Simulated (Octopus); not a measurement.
diphosphorus (P2): electronic structure card

```xyz
2

P      0.0000     0.0000    -0.9421
P      0.0000     0.0000     0.9421
```
Charge 0, spin multiplicity 1.
The geometry was relaxed with LDA in Octopus (forces under 0.06 eV/Å on a finer grid). It is a stationary point with the symmetry of its GFN2-xTB start, without a frequency check.

Computed with Octopus (real-space grid): LDA ground state, with LDA ΔSCF and adiabatic-LDA response where listed, grid spacing 0.21 Å, spheres of 5 Å around the atoms, PseudoDojo for P.

```
Property                                                                                  Value
---------------------------------------------------------  ------------------------------------
valence electrons                                                                            10
occupied Kohn-Sham levels                                  -17.07, -11.66, -7.29, -7.24 (×2) eV
lowest empty level                                                                     -3.51 eV
HOMO-LUMO gap                                                                           3.73 eV
mean static polarisability                                                              7.44 Å³
lowest singlet excitation (Casida, truncated to 40 pairs)                    3.73 eV, f = 0.000
```

Grid check at LDA level: a grid finer by a fifth moves the highest occupied level by 0.001 eV, a box wider by 1.5 Å moves the highest occupied level by 0.007 eV.
